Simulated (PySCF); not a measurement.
Gas-phase reaction: B2H6 + 2 BH = 4 BH2

Method: PySCF energies (xtb for GFN2) plus ideal-gas RRHO corrections (1 bar). S°(298 K) at PBE0/def2-TZVP differs from the NASA 1993 table for BH2 (+14 J/mol/K); whether the harmonic model or the table's entry is off was not settled. † marks an energy on the PBE0/def2-TZVP geometry and frequencies; other levels use their own. MP2 and CCSD(T) freeze the core. 6-31G* has spherical d functions here. Open shells (unrestricted): BH2 (multiplicity 2); the rest are closed-shell singlets. GFN2 has no spin-polarisation term. B3LYP is the form with VWN-RPA correlation. MP2 isn't extrapolated to the basis-set limit; its ΔH°(298 K) is 290.2 kJ in def2-SVP and 317.9 kJ in def2-TZVPP. CCSD(T) isn't extrapolated to the basis-set limit; its ΔH°(298 K) is 350.8 kJ in def2-SVP and 367.6 kJ in def2-TZVPP. The harmonic model lacks anharmonicity and excited electronic states, which grow with temperature; levels with a mode under 35 cm⁻¹ are left out.

| level | ΔE electronic, kJ | ΔH°(298 K), kJ | ΔS°(298 K), J/K | ΔG°(1600 K), kJ |
|---|---|---|---|---|
| B3LYP/6-31G* | 328 | 298 | 201 | -29 |
| B3LYP/def2-TZVP† | 329 | 298 | 200 | -27 |
| CCSD(T)/def2-SVP† | 382 | 351 | 200 | 26 |
| CCSD(T)/def2-TZVPP† | 398 | 368 | 200 | 42 |
| GFN2-xTB | 297 | 273 | 200 | -49 |
| M06-2X/def2-TZVP† | 356 | 325 | 200 | 0 |
| MP2/def2-SVP† | 321 | 290 | 200 | -35 |
| PBE/def2-SVP | 348 | 320 | 199 | -2 |
ΔH° is lowest at GFN2-xTB and highest at CCSD(T)/def2-TZVPP†. No reference value is set beside these.
